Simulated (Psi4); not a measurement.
Br4Ge, singlet, geometry from GFN2-xTB; Psi4 with WB97X/cc-pVDZ.

Input for Psi4:
```
memory 2 GB

molecule {
0 1
Br    2.02535694   -0.86834349    0.82053862
Ge    0.00000000    0.00000000   -0.00000000
Br   -1.12672042   -1.66192741   -1.22387628
Br   -1.34295025    0.69271028    1.80166919
Br    0.44431373    1.83756062   -1.39833153
}

set {
  basis cc-pvdz
}

energy('wb97x')
print_variables()
```

Task: Predict the main parts of the log of this Psi4 run.

Result: 
```
   => Loading Basis Set <=

    Name: CC-PVDZ
    Role: ORBITAL
    Keyword: BASIS

         ---------------------------------------------------------
                                   SCF
               by Justin Turney, Rob Parrish, Andy Simmonett
                          and Daniel G. A. Smith
                              RKS Reference
         ---------------------------------------------------------

  ==> Geometry <==

    Molecular point group: c1
    Full point group: Td

    Geometry (in Angstrom), charge = 0, multiplicity = 1:

       Center              X                  Y                   Z               Mass
    ------------   -----------------  -----------------  -----------------  -----------------
         BR           2.025356940000    -0.868343490000     0.820538620000    78.918337600000
         GE          -0.000000000000     0.000000000000     0.000000000000    73.921177761000
         BR          -1.126720420000    -1.661927410000    -1.223876280000    78.918337600000
         BR          -1.342950250000     0.692710280000     1.801669190000    78.918337600000
         BR           0.444313730000     1.837560620000    -1.398331530000    78.918337600000

  Running in c1 symmetry.

  Rotational constants: A =      0.01449  B =      0.01449  C =      0.01449 [cm^-1]
  Rotational constants: A =    434.30468  B =    434.30468  C =    434.30468 [MHz]
  Nuclear repulsion = 2021.085975614302470

  Charge       = 0
  Multiplicity = 1
  Electrons    = 172
  Nalpha       = 86
  Nbeta        = 86

  ==> Algorithm <==

  SCF Algorithm Type is DF.
  DIIS enabled.
  MOM disabled.
  Fractional occupation disabled.
  Guess Type is SAD.
  Energy threshold   = 1.00e-06
  Density threshold  = 1.00e-06
  Integral threshold = 1.00e-12

  ==> Primary Basis <==

  Basis Set: CC-PVDZ
    Blend: CC-PVDZ
    Number of shells: 55
    Number of basis functions: 135
    Number of Cartesian functions: 145
    Spherical Harmonics?: true
    Max angular momentum: 2

  ==> DFT Potential <==

   => LibXC <=

    Version 7.1.2
    S. Lehtola, C. Steigemann, M. J. T. Oliveira, and M. A. L. Marques,  SoftwareX 7, 1–5 (2018) (10.1016/j.softx.2017.11.002)

   => Composite Functional: WB97X <=

    wB97X Hyb-GGA Exchange-Correlation Functional

    J.-D. Chai and M. Head-Gordon,  J. Chem. Phys. 128, 084106 (2008) (10.1063/1.2834918)

    Deriv               =              1
    GGA                 =           TRUE
    Meta                =          FALSE

[...]
   @DF-RKS iter   3: -12373.29493602122056   -8.84639e-02   7.01325e-04 ADIIS/DIIS
   @DF-RKS iter   4: -12373.30007270428177   -5.13668e-03   1.67327e-04 ADIIS/DIIS
   @DF-RKS iter   5: -12373.30043578952427   -3.63085e-04   1.72298e-05 DIIS
   @DF-RKS iter   6: -12373.30044421132152   -8.42180e-06   4.16427e-06 DIIS
   @DF-RKS iter   7: -12373.30044464481762   -4.33496e-07   1.29492e-06 DIIS
   @DF-RKS iter   8: -12373.30044468910091   -4.42833e-08   2.57616e-07 DIIS
  Energy and wave function converged.

  ==> Post-Iterations <==

   Electrons on quadrature grid:
      Ntotal   =  172.0000051134 ; deviation = 5.113e-06

    Orbital Energies [Eh]
    ---------------------

    Doubly Occupied:

[...]
    Virtual:

[...]
     135A      1.182351

    Final Occupation by Irrep:
              A
    DOCC [    86 ]
    NA   [    86 ]
    NB   [    86 ]

  @DF-RKS Final Energy: -12373.30044468910091

   => Energetics <=

    Nuclear Repulsion Energy =           2021.0859756143024697
    One-Electron Energy =              -21254.0845818199268251
    Two-Electron Energy =                7211.6635247020522002
    DFT Exchange-Correlation Energy =    -351.9653631855289859
    Empirical Dispersion Energy =           0.0000000000000000
    VV10 Nonlocal Energy =                  0.0000000000000000
    Total Energy =                     -12373.3004446890990948

Computation Completed

Properties will be evaluated at   0.000000,   0.000000,   0.000000 [a0]

Properties computed using the SCF density matrix

 Multipole Moments:

 ------------------------------------------------------------------------------------
     Multipole            Electronic (a.u.)      Nuclear  (a.u.)        Total (a.u.)
 ------------------------------------------------------------------------------------

 L = 1.  Multiply by 2.5417464519 to convert [e a0] to [Debye]
 Dipole X            :         -0.0000125            0.0000000           -0.0000125
 Dipole Y            :         -0.0000364            0.0000000           -0.0000364
 Dipole Z            :         -0.0000228           -0.0000000           -0.0000228
 Magnitude           :                                                    0.0000447

 ------------------------------------------------------------------------------------

  Variable Map:
  ----------------------------------------------------------------------------
[...]
  Array Variable Map:
  ----------------------------------------------------------------------------
[...]
[...]
```
